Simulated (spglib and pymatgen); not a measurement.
Simulated powder pattern, Cu Kα, λ = 1.54184 Å (kinematic, ideal powder, no thermal factors, no anomalous dispersion; the 14 strongest lines at most, above 1 %, up to 2θ = 90°):

```tsv
2θ (°)	I/Imax (%)
18.41	16
19.55	78
20.24	100
21.36	27
21.58	43
23.70	49
32.26	44
35.81	17
36.65	16
37.05	21
40.05	24
40.67	14
41.15	15
43.74	14
```

Problem. To which candidate does the pattern belong?
A. Cs, Pnma (No. 62), a = 10.3672 Å, b = 8.2377 Å, c = 5.4440 Å, α = β = γ = 90.00°
B. Cs, I4/mmm (No. 139), a = b = 5.5001 Å, c = 8.1945 Å, α = β = γ = 90.00°
C. Cs, I4₁/amd, origin choice 1 (No. 141), a = b = 5.1077 Å, c = 19.1921 Å, α = β = γ = 90.00°

Solution. A, Cs, Pnma (No. 62), a = 10.3672 Å, b = 8.2377 Å, c = 5.4440 Å, α = β = γ = 90.00°

Other candidates: Cs, DFT-relaxed, Materials Project mp-3; Cs, DFT-relaxed, Materials Project mp-1183694.

Coordinates from mp-1007976 of the Materials Project (computed, not measured). By spglib and pymatgen, symprec 0.01 Å.
